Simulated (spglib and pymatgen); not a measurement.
# AlPPt5 structure problem

The cell below is in an arbitrary setting: basis, origin, orientation and order of atoms are not standard.

```yaml
crystal:
  lattice:
    - [1.18549, -2.16163, 8.44079]
    - [-0.25308, -2.82419, -6.21207]
    - [3.44800, 0.71409, 7.04122]
  atoms:
    - { symbol: Al, position: [0.49496, 0.93869, 0.91839] }
    - { symbol: P, position: [0.99496, 0.93869, 0.91839] }
    - { symbol: Pt, position: [0.49496, 0.72577, 0.41839] }
    - { symbol: Pt, position: [0.99496, 0.22577, 0.41839] }
    - { symbol: Pt, position: [0.49496, 0.15161, 0.41839] }
    - { symbol: Pt, position: [0.99496, 0.65161, 0.41839] }
    - { symbol: Pt, position: [0.99496, 0.43869, 0.91839] }
```

**Question.** What is the symmetry of this crystal? Give space group, standard cell and sites.

**Answer.** Tetragonal, point group 4/mmm, Pearson symbol tP7; the primitive cell holds 7 atoms. Sites, in one of the equivalent choices of origin:

Space group P4/mmm (No. 123); a = b = 3.918 Å, c = 6.829 Å, α = β = γ = 90.00°

```tsv
atom	site	symmetry	x	y	z
Al	1c	4/mmm	0.5000	0.5000	0.0000
P	1b	4/mmm	0.0000	0.0000	0.5000
Pt	4i	2mm.	0.0000	0.5000	0.2871
Pt	1a	4/mmm	0.0000	0.0000	0.0000
```

Coordinates from mp-1025271 of the Materials Project (computed, not measured). By spglib and pymatgen, symprec 0.01 Å.
